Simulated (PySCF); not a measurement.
Gas-phase reaction: 3 SiCl2 + O3 = 3 SiOCl2

Method: PySCF energies plus ideal-gas RRHO corrections (1 bar). † marks an energy on the PBE0/def2-TZVP geometry and frequencies; other levels use their own. CCSD(T) freezes the core. 6-31G* has spherical d functions here. All species are closed-shell singlets. B3LYP is the form with VWN-RPA correlation. SiOCl2: computed as isolated molecules; such fragments, hydroxides, amides, oligomers or adducts are transient or little studied in the gas. CCSD(T) isn't extrapolated to the basis-set limit; its ΔH°(298 K) is -907.5 kJ in def2-SVP and -1016.3 kJ in def2-TZVPP. The harmonic model lacks anharmonicity and excited electronic states, which grow with temperature; levels with a mode under 35 cm⁻¹ are left out. Strong static correlation: O3. Warning, large T1 diagnostic: O3 (CCSD(T)/def2-SVP†).

| level | ΔE electronic, kJ | ΔH°(298 K), kJ | ΔS°(298 K), J/K | ΔG°(1600 K), kJ |
|---|---|---|---|---|
| B3LYP/6-31G* | -895 | -884 | -179 | -612 |
| CCSD(T)/def2-SVP† | -919 | -908 | -178 | -636 |
| M06-2X/def2-TZVP† | -1047 | -1035 | -178 | -764 |
| PBE0/def2-SVP† | -904 | -893 | -178 | -622 |
| LDA/def2-TZVP† | -976 | -965 | -178 | -694 |
ΔH° is lowest at M06-2X/def2-TZVP† and highest at B3LYP/6-31G*. No reference value is set beside these.
